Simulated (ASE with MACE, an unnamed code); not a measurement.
# P in place of Si at several sites of Σ13 (320)[001] symmetric tilt boundary in Si (56 atoms), part 2 of 3

At which site of Σ13 (320)[001] symmetric tilt boundary in Si (56 atoms) does P in place of Si cost least, and what about the site decides it?

unnamed code; Kohn-Sham DFT, PBE, PAW (set soft_2), plane waves.

The cell: 56 Si. The cell is under 6 Å thick along one periodic direction.

So far. Step 2 (Single point at the start): The r.m.s. force at the start is 0.13 eV/Å. Step 3 (Relaxation): The relaxation converged after 3 steps, 0.259 eV below its start, with a largest force component of 0.018 eV/Å.

## Step 5: P on a site of Si, site Si33

The site has 4 bonded neighbours (Si4) at 2.38 Å on average, by cutoffs that count no bonds between two metal atoms or like ions, in the upper grain. The change is made in the relaxed cell and the atoms are relaxed again, with spin allowed.

input.yaml reads:

```yaml
crystal:
  lattice:
    - [5.469, 0.0, 0.0]
    - [2.7345, 9.85938, 0.0]
    - [0.0, 0.0, 21.58622]
  atoms:
    [... atom lines 1 to 29 left out ...]
    - { symbol: Si, position: [0.65164, 0.51722, 0.95709] }
    - { symbol: Si, position: [0.55483, 0.32229, 0.92533] }
    - { symbol: Si, position: [0.97149, 0.17156, 0.91006], spin: 0.6 }
    - { symbol: P, position: [0.8111, 0.97875, 0.90356], spin: 0.6 }
    - { symbol: Si, position: [0.09705, 0.76627, 0.88557], spin: 0.6 }
    - { symbol: Si, position: [0.9304, 0.57135, 0.8707] }
    - { symbol: Si, position: [0.29557, 0.39167, 0.8388] }
    [... atom lines 37 to 56 left out ...]
magnetization:
  spin_polarized: true
kpoints:
  mp_grid: { grid: [2, 1, 1] }
hamiltonian:
  xc: pbe
scf:
  occupations: { method: fermi_dirac, width: 0.025 }
  lower_state_search: "off"
output:
  forces: true
  eigenvalues: true
relax:
  f_tol: 0.05
  max_steps: 90
```

On the command line:

```sh
dft run input.yaml --threads 4 --pin off --max-ram 8192MiB --backend cpu --events-out ev --progress --plain --runs-dir out
```

Numbers of over 12 decimals in the logs are rounded to 6 here.

The log of the run:

```text
[...]
Crystal: 56 atoms, lattice volume = 1163.949 Å³
Basis set: ecut = 420 eV, 22709 PW (Γ), exchange–correlation on 80×144×300 points (8 copies of the dense FFT grid, shifted against one another)
Bands: 170, of which v1, the nominal top of the filled ones, is band 113 counted from 1 (112 counted from 0)
Symmetry: 1 space group operations
[...]
k-points: 2
[...]
Starting moments: Σ|m| = 3 μB on 5 of 56 sites
[...]
SCF iter   1: F=—  HF=-35724.719888 eV  |F-HF|=—  |Δ(HF+E_count)|=         —  Δρ=2.23e-2 (↑2.22e-2 ↓2.23e-2)  dr2=2.41e1  dr2_m=1.75e-1  M=0.137 μB ∫|m|=0.659 μB  β_m=0.30  ethr=3.10e-3  ⟨swp⟩=8.5  Hψ=3555  notcnv=0  defer=56
[...]
spin=Collinear: Resta preconditioning applied to the charge; magnetization (m = ρ↑ − ρ↓) channel mixes plain (no charge-response kernel on spin).
SCF iter   2: F=—  HF=-35722.442694 eV  |F-HF|=—  |Δ(HF+E_count)|=    2.28e0  Δρ=1.67e-2 (↑1.64e-2 ↓1.67e-2)  dr2=1.24e1  dr2_m=8.86e-2  M=0.259 μB ∫|m|=0.566 μB  β_m=0.30  ethr=3.10e-3  ⟨swp⟩=2.0  Hψ=788  notcnv=0  defer=102
[...]
spin=Collinear: Kerker preconditioning applied to the charge; magnetization (m = ρ↑ − ρ↓) channel mixes plain (no charge-response kernel on spin).
SCF iter   3: F=—  HF=-35720.162502 eV  |F-HF|=—  |Δ(HF+E_count)|=    2.28e0  Δρ=5.36e-3 (↑4.27e-3 ↓5.36e-3)  dr2=4.55e0  dr2_m=4.52e-2  M=0.240 μB ∫|m|=0.494 μB  β_m=0.30  ethr=3.10e-3  ⟨swp⟩=4.0  Hψ=1124  notcnv=0  defer=121
SCF iter   4: F=—  HF=-35719.959727 eV  |F-HF|=—  |Δ(HF+E_count)|=   2.03e-1  Δρ=2.37e-3 (↑1.77e-3 ↓2.37e-3)  dr2=1.82e0  dr2_m=2.51e-2  M=0.195 μB ∫|m|=0.393 μB  β_m=0.30  ethr=2.02e-3  ⟨swp⟩=1.5  Hψ=718  notcnv=0  defer=187
[...]
SCF iter   8: F=—  HF=-35719.911970 eV  |F-HF|=—  |Δ(HF+E_count)|=   1.50e-3  Δρ=5.33e-4 (↑5.06e-4 ↓5.33e-4)  dr2=6.47e-3  dr2_m=2.69e-3  M=0.053 μB ∫|m|=0.159 μB  β_m=0.30  ethr=7.34e-6  ⟨swp⟩=2.8  Hψ=1174  notcnv=0  defer=191
[...]
spin-set hold released at iteration 8 (site moments contracting): the magnetisation degrees of freedom join the quasi-Newton model from the next iteration; the mixer history was flushed
SCF iter   9: F=—  HF=-35719.914308 eV  |F-HF|=—  |Δ(HF+E_count)|=   2.34e-3  Δρ=4.07e-4 (↑3.80e-4 ↓4.07e-4)  dr2=5.16e-3  dr2_m=1.54e-3  M=0.042 μB ∫|m|=0.131 μB  β_m=0.65  ethr=2.88e-6  ⟨swp⟩=1.5  Hψ=539  notcnv=0  defer=191
[...]
SCF iter  13: F=-35719.917840 eV  HF=-35719.917854 eV  |F-HF|=1.37e-5  |Δ(HF+E_count)|=   1.08e-5  Δρ=5.66e-6 (↑5.66e-6 ↓5.34e-6)  dr2=1.61e-5  dr2_m=1.27e-7  M=0.001 μB ∫|m|=0.003 μB  ethr=1.79e-8  ⟨swp⟩=4.5  Hψ=2492  notcnv=0
WARN: the starting moments were not kept: the SCF closed with an absolute magnetisation of 3.0e-3 μB, where they sum to 3 μB in size (5 sites). That is at most 0.1 of that sum. Measured as dr2_m measures the in/out step, that magnetisation stands 8.0e-8 eV from none, [...]
SCF 1 converged in 13 iterations: F = -35719.917840 eV  dr2 = 1.61e-5
[...]
relax step   1: F+E_penalty+E_count = -35719.91784043 eV  Δ(F+E_penalty+E_count) = +0.000e0 eV  max|allowed force component| = 2.840e-1 eV/Å  Δτ_max = 0.0000 Å  (13 SCF iters, dr2 threshold 6.25e-5 eV, accepted)
[...]
relax step   2: F+E_penalty+E_count = -35719.96192507 eV  Δ(F+E_penalty+E_count) = -4.408e-2 eV  max|allowed force component| = 1.300e-1 eV/Å  Δτ_max = 0.0395 Å  (7 SCF iters, dr2 threshold 5.04e-6 eV, accepted)
[...]
relax step   3: F+E_penalty+E_count = -35719.96716022 eV  Δ(F+E_penalty+E_count) = -5.235e-3 eV  max|allowed force component| = 2.933e-2 eV/Å  Δτ_max = 0.0196 Å  (8 SCF iters, accepted)
SCF converged after 8 iterations
Magnetization: -0.0000 μB (112.5000 up, 112.5000 down)
Absolute magnetization: 0.0001 μB (∫|ρ↑−ρ↓|, with the PAW one-centre terms)
[...]
Per-site moments (μB) at R_I (Å): [(6.658643590522433e-7, 0.963095), (-1.6039771095687903e-6, 0.952926), (5.199285279146711e-8, 0.952926), (2.9234460008593387e-7, 0.956348), (-2.170746655300239e-7, 0.970359), [...]
Free energy (F): -35719.967160 eV
[...]
Internal energy: -35719.963050 eV  (E = F + TS)
E sigma→0 (E₀):  -35719.965105 eV
Entropy (-TS):   -0.004110 eV (-0.073 meV/atom)
Fermi energy:    6.412534 eV
[...]
Σ components = -35719.967160   (vs F -35719.967160, Δ=0.00e0)
--- Forces (eV/Å), atoms counted from 1 ---
  atom   1  Si     0.00254385    -0.00571037    -0.00173050
  atom   2  Si    -0.00613793    -0.01032030    -0.02933247
  atom   3  Si    -0.00959650     0.01088349     0.00445841
  atom   4  Si    -0.00277297    -0.00944991     0.01066247
[...]
atom  56  Si    -0.00460967     0.00103063     0.00011889
  max |Σ_I F_I| component: 1.02e-5 eV/Å
--- Band table (eV) ---
[...]
--- Relaxed structure (3 steps of the walk, 3 accepted, 0 SCFs on fresh bases) ---
  F+E_penalty+E_count = -35719.96716022 eV   max|allowed force component| = 2.933e-2 eV/Å
  atoms:
    - { symbol: Si, position: [0.300098, 0.205541, 0.981679] }
    - { symbol: Si, position: [0.649875, 0.016723, 0.00358756] }
    - { symbol: Si, position: [0.553807, 0.821562, 0.036755] }
    - { symbol: Si, position: [0.971157, 0.673153, 0.052231] }
[...]
- { symbol: Si, position: [0.313159, 0.564829, 0.482114] }
```

Run time: 88 s. Hardware: 4 threads of Arm Neoverse V1, shared host; peak memory 3.8 GiB; 5.6 min of CPU time.

The program notes that starting moments were not kept. Further notices: filled band counts differ across k points.

The relaxation converged after 3 steps, 0.0493 eV below its start, with a largest force component of 0.029 eV/Å.

A closer look about the P atom, after relaxation: 12 atoms, nearest first, numbered in the order of the input, with positions taken from that point.

```tsv
atom	x	y	z	distance (Å)	bonds
P33	0.00	0.00	0.00	0.00	4
Si34	0.97	-2.08	-0.34	2.32	4
Si2	-0.80	0.38	2.17	2.34	4
Si32	1.38	1.91	0.17	2.37	4
Si38	-1.60	0.22	-1.84	2.45	4
Si31	-0.48	3.39	0.48	3.46	4
Si1	-2.19	2.24	1.69	3.56	4
Si39	2.45	-1.70	-2.21	3.72	4
Si29	1.92	-2.73	1.68	3.73	4
Si3	-1.86	-1.55	2.88	3.76	4
Si37	2.51	2.17	-1.84	3.80	4
Si43	-0.23	0.54	-3.78	3.82	4
```

The column of bonds counts only the pairs Si-Si within 2.93 Å, Si-P within 2.83 Å; other neighbours, such as metal atoms beside each other in a compound, aren't counted, and periodic images can show an atom twice.

The largest move is 0.05 Å, by Si30.

## Step 6: P on a site of Si, site Si23

The site has 4 bonded neighbours (Si4) at 2.38 Å on average, in the lower grain. 

Input and log are left out; they have the form of those shown for this kind of step.

Wall time 2 min (4 threads of Arm Neoverse V1, shared host); peak memory 3.8 GiB.

The relaxation converged after 4 steps, 0.0779 eV below its start, with a largest force component of 0.020 eV/Å.

## Step 7: P on a site of Si, site Si26

The site has 4 bonded neighbours (Si4) at 2.36 Å on average, in the lower grain. 

input.yaml, the sections that differ from step 5:

```yaml
crystal:
  lattice:
    - [5.469, 0.0, 0.0]
    - [2.7345, 9.85938, 0.0]
    - [0.0, 0.0, 21.58622]
  atoms:
    [... atom lines 1 to 22 left out ...]
    - { symbol: Si, position: [0.51834, 0.00296, 0.38557] }
    - { symbol: Si, position: [0.80428, 0.79048, 0.40356] }
    - { symbol: Si, position: [0.64389, 0.59767, 0.41006], spin: 0.6 }
    - { symbol: P, position: [0.06055, 0.44694, 0.42533], spin: 0.6 }
    - { symbol: Si, position: [0.96375, 0.25201, 0.45709], spin: 0.6 }
    - { symbol: Si, position: [0.31324, 0.06559, 0.48033] }
    - { symbol: Si, position: [0.30215, 0.70364, 0.98033] }
    [... atom lines 30 to 56 left out ...]
# magnetization, kpoints, hamiltonian, scf, output, relax: as in step 5
```

The log of the run:

```text
[...]
Crystal: 56 atoms, lattice volume = 1163.949 Å³
Basis set: ecut = 420 eV, 22709 PW (Γ), exchange–correlation on 80×144×300 points (8 copies of the dense FFT grid, shifted against one another)
Bands: 170, of which v1, the nominal top of the filled ones, is band 113 counted from 1 (112 counted from 0)
Symmetry: 1 space group operations
[...]
k-points: 2
[...]
Starting moments: Σ|m| = 3 μB on 5 of 56 sites
[...]
SCF iter   1: F=—  HF=-35724.776557 eV  |F-HF|=—  |Δ(HF+E_count)|=         —  Δρ=2.23e-2 (↑2.21e-2 ↓2.23e-2)  dr2=2.35e1  dr2_m=1.81e-1  M=0.143 μB ∫|m|=0.674 μB  β_m=0.30  ethr=3.10e-3  ⟨swp⟩=8.2  Hψ=3616  notcnv=0  defer=66
[...]
SCF iter   4: F=—  HF=-35720.119248 eV  |F-HF|=—  |Δ(HF+E_count)|=   1.90e-1  Δρ=2.35e-3 (↑1.79e-3 ↓2.35e-3)  dr2=1.70e0  dr2_m=2.58e-2  M=0.228 μB ∫|m|=0.399 μB  β_m=0.30  ethr=1.98e-3  ⟨swp⟩=1.2  Hψ=785  notcnv=0  defer=190
[...]
SCF iter   8: F=—  HF=-35720.077317 eV  |F-HF|=—  |Δ(HF+E_count)|=   1.98e-3  Δρ=5.47e-4 (↑5.10e-4 ↓5.47e-4)  dr2=6.66e-3  dr2_m=2.75e-3  M=0.061 μB ∫|m|=0.167 μB  β_m=0.30  ethr=7.61e-6  ⟨swp⟩=2.0  Hψ=1157  notcnv=0  defer=188
[...]
SCF iter  11: F=—  HF=-35720.083297 eV  |F-HF|=—  |Δ(HF+E_count)|=   4.96e-5  Δρ=4.00e-5 (↑4.00e-5 ↓3.86e-5)  dr2=9.12e-5  dr2_m=1.14e-5  M=0.006 μB ∫|m|=0.030 μB  β_m=0.75  ethr=6.50e-7  ⟨swp⟩=2.0  Hψ=660  notcnv=0  defer=188
[...]
SCF iter  13: F=-35720.083377 eV  HF=-35720.083379 eV  |F-HF|=2.75e-6  |Δ(HF+E_count)|=   1.54e-5  Δρ=6.17e-6 (↑6.17e-6 ↓5.77e-6)  dr2=4.96e-6  dr2_m=2.71e-7  M=0.001 μB ∫|m|=0.006 μB  β_m=0.81  ethr=1.50e-8  ⟨swp⟩=4.5  Hψ=2432  notcnv=0
SCF iter  14: F=-35720.083379 eV  HF=-35720.083381 eV  |F-HF|=1.92e-6  |Δ(HF+E_count)|=   1.66e-6  Δρ=3.54e-6 (↑3.54e-6 ↓3.36e-6)  dr2=2.55e-6  dr2_m=9.83e-8  M=0.000 μB ∫|m|=0.004 μB  ethr=2.21e-9  ⟨swp⟩=2.5  Hψ=1776  notcnv=0
[...]
SCF 1 converged in 14 iterations: F = -35720.083379 eV  dr2 = 2.55e-6
[...]
relax step   1: F+E_penalty+E_count = -35720.08337908 eV  Δ(F+E_penalty+E_count) = +0.000e0 eV  max|allowed force component| = 2.962e-1 eV/Å  Δτ_max = 0.0000 Å  (14 SCF iters, dr2 threshold 6.25e-5 eV, accepted)
[...]
relax step   2: F+E_penalty+E_count = -35720.15698858 eV  Δ(F+E_penalty+E_count) = -7.361e-2 eV  max|allowed force component| = 1.631e-1 eV/Å  Δτ_max = 0.0690 Å  (8 SCF iters, dr2 threshold 5.48e-6 eV, accepted)
[...]
relax step   3: F+E_penalty+E_count = -35720.17184732 eV  Δ(F+E_penalty+E_count) = -1.486e-2 eV  max|allowed force component| = 6.825e-2 eV/Å  Δτ_max = 0.0552 Å  (9 SCF iters, accepted)
[...]
relax step   4: F+E_penalty+E_count = -35720.17423054 eV  Δ(F+E_penalty+E_count) = -2.383e-3 eV  max|allowed force component| = 2.208e-2 eV/Å  Δτ_max = 0.0127 Å  (8 SCF iters, accepted)
SCF converged after 8 iterations
Magnetization: -0.0000 μB (112.5000 up, 112.5000 down)
Absolute magnetization: 0.0000 μB (∫|ρ↑−ρ↓|, with the PAW one-centre terms)
[...]
Per-site moments (μB) at R_I (Å): [(-8.230076252981432e-8, 0.964470), (8.57786250760056e-8, 0.949880), (7.567935960429505e-8, 0.949880), (-5.056597275573975e-8, 0.957370), (5.586984461996931e-8, 0.968384), [...]
Free energy (F): -35720.174231 eV
[...]
Internal energy: -35720.173616 eV  (E = F + TS)
E sigma→0 (E₀):  -35720.173923 eV
Entropy (-TS):   -0.000615 eV (-0.011 meV/atom)
Fermi energy:    6.394289 eV
[...]
Σ components = -35720.174231   (vs F -35720.174231, Δ=0.00e0)
--- Forces (eV/Å), atoms counted from 1 ---
  atom   1  Si     0.00091626    -0.00335726     0.00179703
  atom   2  Si    -0.00457056     0.00180953     0.00361195
  atom   3  Si     0.00199063     0.00239507     0.00049550
  atom   4  Si    -0.00274042     0.00008419     0.00213331
[...]
atom  56  Si    -0.02207513    -0.00154626     0.00483112
  max |Σ_I F_I| component: 5.17e-6 eV/Å
--- Band table (eV) ---
[...]
--- Relaxed structure (4 steps of the walk, 4 accepted, 0 SCFs on fresh bases) ---
  F+E_penalty+E_count = -35720.17423054 eV   max|allowed force component| = 2.208e-2 eV/Å
  atoms:
    - { symbol: Si, position: [0.303432, 0.202578, 0.982514] }
    - { symbol: Si, position: [0.654276, 0.016399, 0.00561023] }
    - { symbol: Si, position: [0.558617, 0.821167, 0.037712] }
    - { symbol: Si, position: [0.976451, 0.670583, 0.053088] }
[...]
- { symbol: Si, position: [0.307679, 0.570262, 0.481375] }
```

It took 2 min on 4 threads; peak memory 3.8 GiB.

The relaxation converged after 4 steps, 0.0909 eV below its start, with a largest force component of 0.022 eV/Å.

## Step 8: P on a site of Si, site Si11

The site has 4 bonded neighbours (Si4) at 2.40 Å on average, in the lower grain. 

Input and log are left out; they have the form of those shown for this kind of step.

It took 91 s on 4 threads of Arm Neoverse V1, shared host; peak memory 3.8 GiB.

The relaxation converged after 3 steps, 0.0461 eV below its start, with a largest force component of 0.035 eV/Å.

A closer look about the P atom, after relaxation: 10 atoms, nearest first, numbered in the order of the input, with positions taken from that point.

```tsv
atom	x	y	z	distance (Å)	bonds
P11	0.00	0.00	0.00	0.00	4
Si16	-1.32	0.32	1.92	2.35	4
Si12	1.33	-1.88	0.50	2.35	4
Si6	-1.46	-0.37	-1.86	2.39	4
Si10	1.44	1.93	-0.42	2.45	4
Si5	-2.44	1.73	-2.24	3.74	4
Si7	2.55	-2.29	-1.54	3.76	4
Si15	-2.68	2.25	1.52	3.82	4
Si21	0.08	0.69	3.78	3.84	4
Si13	-0.07	-3.71	1.03	3.85	4
```

The column of bonds counts only the pairs Si-Si within 2.93 Å, Si-P within 2.83 Å; other neighbours, such as metal atoms beside each other in a compound, aren't counted, and periodic images can show an atom twice.

The largest move is 0.05 Å, by Si2.

## Step 9: P on a site of Si, site Si55

The site has 4 bonded neighbours (Si4) at 2.40 Å on average, in the upper grain. 

Input and log are left out; they have the form of those shown for this kind of step.

It took 2.4 min on 4 threads of Arm Neoverse V1, shared host; peak memory 3.8 GiB.

The relaxation converged after 5 steps, 0.128 eV below its start, with a largest force component of 0.046 eV/Å.

A closer look about the P atom, after relaxation: 10 atoms, nearest first, numbered in the order of the input, with positions taken from that point.

```tsv
atom	x	y	z	distance (Å)	bonds
P55	0.00	0.00	0.00	0.00	3
Si54	0.97	1.91	0.73	2.26	4
Si24	-0.75	0.40	-2.13	2.30	4
Si56	1.42	-1.77	-0.46	2.31	4
Si50	-1.88	-0.52	2.09	2.86	3
Si25	-2.15	-1.51	-2.00	3.30	4
Si26	-0.28	-2.97	-1.67	3.42	4
Si49	2.13	1.26	2.67	3.64	4
Si53	-0.90	3.39	1.08	3.67	4
Si51	2.23	-2.43	1.64	3.68	4
```

The column of bonds counts only the pairs Si-Si within 2.88 Å, Si-P within 2.62 Å; other neighbours, such as metal atoms beside each other in a compound, aren't counted, and periodic images can show an atom twice.

The largest move is 0.20 Å, by Si50.

## Step 10: P on a site of Si, site Si43

The site has 4 bonded neighbours (Si4) at 2.37 Å on average, in the upper grain. 

Input and log are left out; they have the form of those shown for this kind of step.

It took 89 s on 4 threads of Arm Neoverse V1, shared host; peak memory 3.8 GiB.

The relaxation converged after 3 steps, 0.0608 eV below its start, with a largest force component of 0.024 eV/Å.

A closer look about the P atom, after relaxation: 10 atoms, nearest first, numbered in the order of the input, with positions taken from that point.

```tsv
atom	x	y	z	distance (Å)	bonds
P43	0.00	0.00	0.00	0.00	4
Si48	-1.47	0.36	-1.75	2.31	4
Si42	1.28	1.96	0.15	2.34	4
Si44	1.40	-1.91	-0.34	2.39	4
Si38	-1.30	-0.32	1.98	2.39	4
Si37	-2.68	1.60	1.91	3.66	4
Si37	2.79	1.60	1.91	3.74	4
Si49	-2.69	-1.55	-2.20	3.81	4
Si45	-0.03	-3.71	-0.87	3.81	4
Si53	-0.32	0.61	-3.76	3.82	4
```

The column of bonds counts only the pairs Si-Si within 2.93 Å, Si-P within 2.77 Å; other neighbours, such as metal atoms beside each other in a compound, aren't counted, and periodic images can show an atom twice.

The largest move is 0.07 Å, by Si31.

## Step 11: P on a site of Si, site Si36

The site has 4 bonded neighbours (Si4) at 2.36 Å on average, in the upper grain. 

Input and log are left out; they have the form of those shown for this kind of step.

Run time: 4.7 min. Hardware: 4 threads of Arm Neoverse V1, shared host; peak memory 3.8 GiB; 18 min of CPU time.

The relaxation converged after 10 steps, 0.0736 eV below its start, with a largest force component of 0.027 eV/Å.

A closer look about the P atom, after relaxation: 15 atoms, nearest first, numbered in the order of the input, with positions taken from that point.

```tsv
atom	x	y	z	distance (Å)	bonds
P36	0.00	0.00	0.00	0.00	4
Si37	-1.20	-1.89	-0.43	2.28	4
Si31	1.22	-0.74	1.82	2.31	4
Si41	1.36	0.35	-1.86	2.33	4
Si35	-1.48	1.77	0.64	2.39	4
Si32	-2.35	-2.19	1.57	3.57	4
Si30	2.35	1.15	2.52	3.63	4
Si1	-0.41	-1.94	3.07	3.66	4
Si40	-2.71	2.19	-1.37	3.75	4
Si40	2.76	2.19	-1.37	3.78	4
Si34	0.03	3.64	1.02	3.78	4
Si42	-2.69	-1.55	-2.21	3.82	4
Si38	0.19	-3.84	-0.41	3.86	4
Si46	0.02	0.68	-3.81	3.87	4
Si42	2.77	-1.55	-2.21	3.87	4
```

The column of bonds counts only the pairs Si-Si within 2.93 Å, Si-P within 2.77 Å; other neighbours, such as metal atoms beside each other in a compound, aren't counted, and periodic images can show an atom twice.

The largest move is 0.10 Å, by Si2.

[end of part 2 of 3]

[Logs are printed without paths, hosts, clocks, repeated set-up lines and the standing remarks that a program may print on its own settings, such as how far it seeks lower states.]

[Hosts, paths, dates, database ids (printed as entryN), source tags and the programs' standing remarks are cut or masked in the printed files.]
